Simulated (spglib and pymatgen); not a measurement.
The cell below is in an arbitrary setting: basis, origin, orientation and order of atoms are not standard.

```
CELL_PARAMETERS angstrom
     -0.57430    -6.50043     1.38750
     -2.55427    -3.79117    13.26082
     -4.13216    -7.35418    -4.08495
ATOMIC_POSITIONS crystal
  Ce 0.26455 0.27233 0.57009
  Ce 0.44851 0.16377 0.99469
  K  0.17781 0.78519 0.12367
  K  0.49465 0.65091 0.44111
  S  0.74009 0.00375 0.09263
  S  0.86491 0.44898 0.52536
  S  0.51000 0.28014 0.74600
  S  0.30907 0.55538 0.21065
  S  0.31271 0.98712 0.03942
  S  0.34025 0.88072 0.35413
  S  0.43197 0.43235 0.47215
  S  0.06140 0.15596 0.81878
  Si 0.22558 0.03450 0.31419
  Si 0.42208 0.40160 0.25059
```

Problem. Find the space group, the conventional cell and the occupied Wyckoff positions.

Solution. Monoclinic, point group 2, Pearson symbol mP14; the primitive cell holds 14 atoms. Sites, in one of the equivalent choices of origin:

Space group P2₁ (No. 4); a = 6.583 Å, b = 6.672 Å, c = 8.665 Å, α = 90.00°, β = 107.24°, γ = 90.00°

```json
[
 {"atom": "K", "site": "2a", "symmetry": "1", "x": "0.2741", "y": "0.0007", "z": "0.0671"},
 {"atom": "Ce", "site": "2a", "symmetry": "1", "x": "0.2334", "y": "0.0210", "z": "0.5543"},
 {"atom": "Si", "site": "2a", "symmetry": "1", "x": "0.2154", "y": "0.4883", "z": "0.3165"},
 {"atom": "S", "site": "2a", "symmetry": "1", "x": "0.4015", "y": "0.4502", "z": "0.5621"},
 {"atom": "S", "site": "2a", "symmetry": "1", "x": "0.4091", "y": "0.4891", "z": "0.1627"},
 {"atom": "S", "site": "2a", "symmetry": "1", "x": "0.0245", "y": "0.7505", "z": "0.2857"},
 {"atom": "S", "site": "2a", "symmetry": "1", "x": "0.0120", "y": "0.7533", "z": "0.7309"}
]
```

The structure is the DFT-relaxed one (GGA, GGA+U or r2SCAN) of Materials Project entry mp-22809. By spglib and pymatgen, symprec 0.01 Å.
